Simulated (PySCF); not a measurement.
Gas-phase reaction: 4 NH₂ + 2 Si + 2 SiH₂F₂ = 3 HSiNH₂ + SiF₄.NH₃

Energies from PySCF, thermal terms from the rigid-rotor harmonic-oscillator model, ideal gas at 1 bar. † marks an energy on the PBE0/def2-TZVP geometry and frequencies; other levels use their own. MP2 freezes the core. 6-31G* has spherical d functions here. Open shells (unrestricted): NH₂ (multiplicity 2), Si (multiplicity 3); the rest are closed-shell singlets. Spin-orbit splitting is ignored; it lowers the true energy and changes the entropy of Si. B3LYP is the form with VWN-RPA correlation. Adducts (SiF₄.NH₃) have no counterpoise correction, and HF, PBE, BLYP, B3LYP and PBE0 lack dispersion. HSiNH₂, SiF₄.NH₃: computed as isolated molecules; such fragments, hydroxides, amides, oligomers or adducts are transient or little studied in the gas. MP2 isn't extrapolated to the basis-set limit.

PBE0/def2-SVP† gives ΔH°(298 K) = -1455 kJ.

Task: What do MP2/def2-TZVPP†, B3LYP/6-31G*, PBE0/def2-TZVP give?

Result: MP2/def2-TZVPP†: -1469 kJ; B3LYP/6-31G*: -1383 kJ; PBE0/def2-TZVP: -1411 kJ. For scale, ΔH°(298 K) is -1455 kJ at this level, -1494 kJ at ωB97M-V/def2-TZVP†, and runs from -1792 to -864 kJ over the 19 levels computed.
